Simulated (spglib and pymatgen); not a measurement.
# Li4H3ClO3: one structure

This cell was written in a non-standard basis with a shifted origin.

```
Li4H3ClO3
1.0
    4.96738     5.59911     1.00757
    0.27504     9.83887     0.58058
    4.51433     5.01813     6.46972
Cl H Li O
2 6 8 6
Direct
  0.29440   0.57395   0.72270
  0.80280   0.20915   0.07910
  0.04950   0.66315   0.09260
  0.85820   0.51055   0.72230
  0.23900   0.27255   0.07950
  0.47610   0.11995   0.70920
  0.04770   0.11995   0.70920
  0.62110   0.66315   0.09260
  0.23980   0.55985   0.29140
  0.30890   0.80935   0.97280
  0.78830   0.97375   0.82900
  0.06770   0.03465   0.25420
  0.85740   0.22325   0.51040
  0.56050   0.74845   0.54760
  0.02950   0.74845   0.54760
  0.53670   0.03465   0.25420
  0.79630   0.64555   0.64920
  0.30090   0.13755   0.15260
  0.35730   0.73855   0.19030
  0.13010   0.04455   0.61150
  0.96710   0.73855   0.19030
  0.73990   0.04455   0.61150
```

Task: Reduce this cell to its standard setting and name the space group.

Result: Monoclinic, point group 2/m, Pearson symbol mP22; the primitive cell holds 22 atoms. Sites, in one of the equivalent choices of origin:

Space group P2₁/m (No. 11); a = 5.5116 Å, b = 7.5525 Å, c = 6.3384 Å, α = 90.00°, β = 94.38°, γ = 90.00°

```
atom  site  symmetry       x       y       z
----  ----  --------  ------  ------  ------
Li      2e         m  0.0719  0.2500  0.9178
Li      2e         m  0.3905  0.2500  0.6683
Li      4f         1  0.3533  0.5155  0.1431
H       2e         m  0.1786  0.7500  0.3810
H       4f         1  0.8083  0.0358  0.2284
Cl      2e         m  0.1782  0.2500  0.3176
O       2e         m  0.2517  0.7500  0.2460
O       4f         1  0.2894  0.0549  0.8470
```

The structure is the DFT-relaxed one (GGA, GGA+U or r2SCAN) of Materials Project entry mp-643259. Worked out with spglib and pymatgen to 0.01 Å.
